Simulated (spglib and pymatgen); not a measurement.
This cell was written in a non-standard basis with a shifted origin.

```yaml
crystal:
  lattice:
    - [3.50396, 3.84495, 5.47262]
    - [3.98218, 2.28272, -5.99520]
    - [-2.97875, 2.78634, -6.35408]
  atoms:
    - { symbol: Nb, position: [0.18639, 0.31879, 0.76482] }
    - { symbol: Nb, position: [0.60510, 0.51795, 0.38269] }
    - { symbol: Nb, position: [0.99750, 0.62555, 0.88269] }
    - { symbol: Nb, position: [0.01814, 0.10877, 0.38655] }
    - { symbol: Nb, position: [0.18047, 0.82471, 0.26482] }
    - { symbol: Nb, position: [0.59218, 0.03473, 0.88655] }
    - { symbol: Re, position: [0.59595, 0.47899, 0.76732] }
    - { symbol: Re, position: [0.84605, 0.57175, 0.17744] }
    - { symbol: Re, position: [0.59595, 0.91173, 0.33458] }
    - { symbol: Re, position: [0.84605, 0.07175, 0.67744] }
    - { symbol: Re, position: [0.34317, 0.66451, 0.83458] }
    - { symbol: Re, position: [0.34317, 0.23177, 0.26732] }
    - { symbol: Si, position: [0.93032, 0.24315, 0.92607] }
    - { symbol: Si, position: [0.60896, 0.29672, 0.16532] }
    - { symbol: Si, position: [0.26608, 0.90035, 0.93311] }
    - { symbol: Si, position: [0.93032, 0.73611, 0.43311] }
    - { symbol: Si, position: [0.26608, 0.40739, 0.42607] }
    - { symbol: Si, position: [0.55890, 0.84678, 0.66532] }
```

Task: Determine the space group and list the independent atoms.

Result: Orthorhombic, point group mm2, Pearson symbol oI36; the primitive cell holds 18 atoms. Sites, in one of the equivalent choices of origin:

Space group Ima2 (No. 46); a = 6.9883 Å, b = 11.5836 Å, c = 6.7102 Å, α = β = γ = 90.00°

```json
[
 {"atom": "Nb", "site": "4b", "symmetry": "m..", "x": "0.2500", "y": "0.1962", "z": "0.2905"},
 {"atom": "Nb", "site": "4b", "symmetry": "m..", "x": "0.7500", "y": "0.2130", "z": "0.2867"},
 {"atom": "Nb", "site": "4b", "symmetry": "m..", "x": "0.2500", "y": "0.5030", "z": "0.4084"},
 {"atom": "Si", "site": "4b", "symmetry": "m..", "x": "0.2500", "y": "0.5250", "z": "0.0079"},
 {"atom": "Si", "site": "8c", "symmetry": "1", "x": "0.0035", "y": "0.3321", "z": "0.4936"},
 {"atom": "Re", "site": "4a", "symmetry": "..2", "x": "0.0000", "y": "0.0000", "z": "0.2458"},
 {"atom": "Re", "site": "8c", "symmetry": "1", "x": "0.0336", "y": "0.3736", "z": "0.1223"}
]
```

Structure: Materials Project mp-1189470, relaxed with DFT. Worked out with spglib and pymatgen to 0.01 Å.
